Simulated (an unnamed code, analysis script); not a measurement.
**From E(q) to J by hand: a free-standing triangular Ni monolayer, spacing 2.976 Å**

Spin spirals of a free-standing triangular Ni monolayer, spacing 2.976 Å were computed at several wavevectors. Derive the leading couplings by hand from a few of them, and predict one that is withheld.

Main program and level: unnamed code; LDA, PAW set soft_1.

**1. The starting structure**

The cell holds 1 atom: 1 Ni. Its edges and angles: a = 2.976 Å, b = 2.976 Å, c = 14.000 Å, α = 90.0°, β = 90.0°, γ = 120.0°. An idealised lattice of chosen spacing, in vacuum. Vacuum lies along c.

**2. One of the runs**

File input.yaml:

```yaml
crystal:
  lattice:
    - [2.976, 0.0, 0.0]
    - [-1.488, 2.577292, 0.0]
    - [0.0, 0.0, 14.0]
  atoms:
    - { symbol: Ni, position: [0.0, 0.0, 0.5], spin: 0.99, spin_axis: [1.0, 0.0, 0.0] }
kpoints:
  mp_grid: { grid: [24, 24, 1] }
hamiltonian:
  xc: lda
  pseudopotentials: { kind: paw, paw: { folder: soft_1 }, xc_functional: pbe }
scf:
  occupations: { method: fermi_dirac, width: 0.1 }
  max_iter: 120
  convergence: { dr2_threshold: 1.0e-08 }
  lower_state_search: "off"
basis:
  ecutwfc: 420.0
magnetization:
  noncollinear: true
  spin_spiral: { q: [0.5, 0.0, 0.0] }
checkpoint:
  read: start
```

Started as:

```sh
dft run input.yaml --threads 1 --pin off --max-ram 2048MiB --backend cpu --events-out ev --progress --plain --runs-dir out
```

Numbers of over 12 decimals in the logs are rounded to 6 here.

Log:

```text
Warning: checkpoint.read: spin treatment differs: saved collinear, current noncollinear; the saved charge density seeds this run and the saved magnetisation is carried along the axis that this deck's starting moments share; the saved density holds an absolute magnetisation of 1.0e0 μB; saved orbitals and DFT+U occupations are not carried; the saved PAW projector densities are carried along that axis
[...]
E_nonlocal   = -105.568361
  E_hartree    = 5333.723954
  E_xc         = -106.064890
  E_vxc        = -137.495072  (∫ρ·V_xc dr)
  E_paw        = -1596.759240  (= ΣΔE_a)
  E_vpaw       = -610.552287  (= ΣTr[D̂ρ^β])
  E_aug_tail   = 0.000859  (compensation charges beyond the density's cutoff)
  E_ewald      = 1156.193500
  E_core_change = 0.434121  (= ΣΔE_core)
  E_smearing   = -0.177086  (= −TS)
  E_closure    = -0.000000  (closes the sum)
  Σ components = -5770.227157   (vs F -5770.227157, Δ=0.00e0)
[key lines of the parts left out:]
SCF converged after 14 iterations
Magnetization: |M| = 0.8359 μB,  M = (+0.8359, +0.0000, +0.0000) μB
Free energy (F): -5770.227157 eV
Fermi energy:    -2.918575 eV
```

Elapsed: 2.1 min, on 1 thread of Arm Neoverse V2, shared host; peak memory 0.99 GiB.

**3. The energies**

All runs are this input with another q; energies count from q = 0, for the one Ni atom of the cell, with the moments at 90° to the axis. The moment in the atom's sphere stays within 11 % of 0.983 μB.

| q (reciprocal lattice) | E(q) − E(0) (meV) |
| --- | --- |
| (0.083, 0, 0) | 4.10 |
| (0.167, 0, 0) | 14.82 |
| (0.333, 0, 0) | 41.80 |
| (0.417, 0, 0) | 49.92 |
| (0.5, 0, 0) | 52.10 |
| (0.417, 0.083, 0) | 52.49 |
| (0.417, 0.25, 0) | 53.78 |
| (0.333, 0.333, 0) | 53.47 |
| (0.25, 0.25, 0) | 50.87 |
| (0.167, 0.167, 0) | 35.12 |
| (0.083, 0.083, 0) | ? |

Wanted: the energy at q = (0.083, 0.083, 0).

**4. The model**

With E = −Σ J_ij e_i·e_j over ordered pairs of unit vectors, a spiral of cone angle θ has e_i·e_j = cos²θ + sin²θ cos(2π q·n) for atoms a lattice vector n apart. So E(q) − E(0) = sin²θ Σ_shells J_s c_s(q), with c_s(q) = Σ_n [1 − cos(2π q·n)] over the vectors of shell s; here sin²θ = 1.

The nearest 2 shells of Ni: 6 atoms at 2.98 Å and 6 atoms at 5.15 Å.

| q | c_1 | c_2 |
| --- | --- | --- |
| (0.083, 0, 0) | 0.536 | 1.536 |
| (0.167, 0, 0) | 2 | 5 |
| (0.333, 0, 0) | 6 | 9 |
| (0.417, 0, 0) | 7.464 | 8.464 |
| (0.5, 0, 0) | 8 | 8 |
| (0.417, 0.083, 0) | 8 | 7 |
| (0.417, 0.25, 0) | 8.732 | 1.536 |
| (0.333, 0.333, 0) | 9 | 0 |
| (0.25, 0.25, 0) | 8 | 4 |
| (0.167, 0.167, 0) | 5 | 8 |
| (0.083, 0.083, 0) | 1.536 | 4 |

**5. Solving for the couplings**

2 wavevectors fix 2 couplings:

- 9 J_1 + 0 J_2 = 53.47 meV, at q = (0.333, 0.333, 0)
- 5 J_1 + 8 J_2 = 35.12 meV, at q = (0.167, 0.167, 0)

The solution is J_1 = 5.94 meV and J_2 = 0.677 meV. The other points test it:

| q | from the model (meV) | computed (meV) |
| --- | --- | --- |
| (0.083, 0, 0) | 4.22 | 4.10 |
| (0.167, 0, 0) | 15.27 | 14.82 |
| (0.333, 0, 0) | 41.74 | 41.80 |
| (0.417, 0, 0) | 50.07 | 49.92 |
| (0.5, 0, 0) | 52.94 | 52.10 |
| (0.417, 0.083, 0) | 52.27 | 52.49 |
| (0.417, 0.25, 0) | 52.92 | 53.78 |
| (0.25, 0.25, 0) | 50.24 | 50.87 |

At the withheld point, 1.536 × (5.94) + 4 × (0.677) = 11.8 meV.

**6. An ordering temperature**

In mean field, classical unit spins order at k_BT = (2/3) J(q*), where J(q) = J(0) − Σ J_s c_s(q) and q* makes it largest. Here J(0) = 6 × (5.94) + 6 × (0.677) = 39.7 meV. No wavevector on a grid of twelfths raises it, so q* = 0. T = 2 × 39.71 / (3 × 0.08617) = 307 K.

**7. Results**

| Item | Value |
| --- | --- |
| predicted at the withheld point | 11.8 meV |
| computed there | 11.6 meV |
| J_1 | 5.94 meV |
| J_2 | 0.677 meV |
| mean-field temperature by hand | 307 K |

**Reading.** The model predicts 11.8 meV at the withheld point, and the run gave 11.6 meV, a miss of 0.50 % of the energy range. The points that fix the couplings were chosen among well-conditioned sets, weighing the miss at the visible test points against simple coefficients; there 2 shells miss by up to 0.87 meV, 1.6 % of the range. A least-squares fit of 5 shells to the points with a result, r.m.s. miss 0.26 meV, gives J_1 = 6.03 and J_2 = 0.641 meV and 308 K. In a sheet or chain isotropic couplings give no order above 0 K, so this temperature is only a scale. No spin–orbit coupling is included. Energies are free energies at a smearing of 0.1 eV, and with partly filled levels differences shift, at times strongly, as the smearing goes to zero. The cell was taken as built, with atoms unrelaxed. In doubt: the program's search for lower states was switched off, so a lower magnetic state than those reached may exist.

[Logs and program files are shortened in this print: banners, set-up blocks, solver, clock and traceback lines can be left out without a mark of their own.]

[Logs are printed without paths, hosts, clocks, repeated set-up lines and the standing remarks that a program may print on its own settings, such as how far it seeks lower states.]

[Hosts, paths, dates, database ids (printed as entryN), source tags and the programs' standing remarks are cut or masked in the printed files.]
